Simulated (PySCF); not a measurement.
Gas-phase reaction: 5 GeH₃ + GeCl₃ = 3 GeH₃Cl + 3 GeH₂

Method: PySCF energies (xtb for GFN2) plus ideal-gas RRHO corrections (1 bar). † marks an energy on the PBE0/def2-TZVP geometry and frequencies; other levels use their own. MP2 and CCSD(T) freeze the core. 6-31G* has spherical d functions here. Open shells (unrestricted): GeH₃ (multiplicity 2), GeCl₃ (multiplicity 2); the rest are closed-shell singlets. GFN2 has no spin-polarisation term. B3LYP is the form with VWN-RPA correlation. Ge: all electrons, no relativistic terms. GeH₃, GeCl₃, GeH₂: computed as isolated molecules; such fragments, hydroxides, amides, oligomers or adducts are transient or little studied in the gas. MP2 isn't extrapolated to the basis-set limit; its ΔH°(298 K) is -223.4 kJ in def2-SVP and -252.4 kJ in def2-TZVPP. CCSD(T) isn't extrapolated to the basis-set limit. The harmonic model lacks anharmonicity and excited electronic states, which grow with temperature; levels with a mode under 35 cm⁻¹ are left out.

ΔH° and ΔS° at 298 K: B3LYP/6-31G* -291 kJ, -33 J/K; CCSD(T)/def2-SVP† -263 kJ, -32 J/K; GFN2-xTB -605 kJ, -40 J/K; MP2/def2-TZVPP† -252 kJ, -32 J/K.

### Question
With the heat capacities included, give log10 K (1 bar) at 600, 1400, 1600, 2000, 2500 K from B3LYP/6-31G*, CCSD(T)/def2-SVP†, GFN2-xTB, MP2/def2-TZVPP†.

### Answer
```tsv
T (K)	B3LYP/6-31G*	CCSD(T)/def2-SVP†	GFN2-xTB	MP2/def2-TZVPP†
600	23.5	21.1	50.5	20.2
1400	8.9	7.9	20.3	7.5
1600	7.5	6.7	17.4	6.3
2000	5.6	4.9	13.4	4.7
2500	4.1	3.6	10.2	3.3
```
